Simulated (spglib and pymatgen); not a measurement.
## SmHg$_{3}$ in P6₃/mmc

Space group P6₃/mmc (No. 194); a = 6.698 Å, b = 6.698 Å, c = 4.996 Å, α = 90.00°, β = 90.00°, γ = 120.00°

```csv
atom,site,symmetry,x,y,z
Sm,2d,-6m2,0.6667,0.3333,0.2500
Hg,6h,mm2,0.1636,0.3273,0.2500
```

Q: How many optical modes are there at Γ, of which symmetry, and which show in IR and Raman spectra?

A: Point group 6/mmm, 8 atoms in the primitive cell, 24 modes. Γ = A1g + A2g + 2B1g + E1g + 3E2g + 2A2u + B1u + B2u + 3E1u + E2u. Acoustic: A2u + E1u. IR active: A2u + 2E1u. Raman active: A1g + E1g + 3E2g. Silent: A2g + 2B1g + B1u + B2u + E2u. (Labels as in phonopy's character tables, standard setting.)

Coordinates from mp-867879 of the Materials Project (computed, not measured). (spglib and pymatgen; tolerance 0.01 Å.)
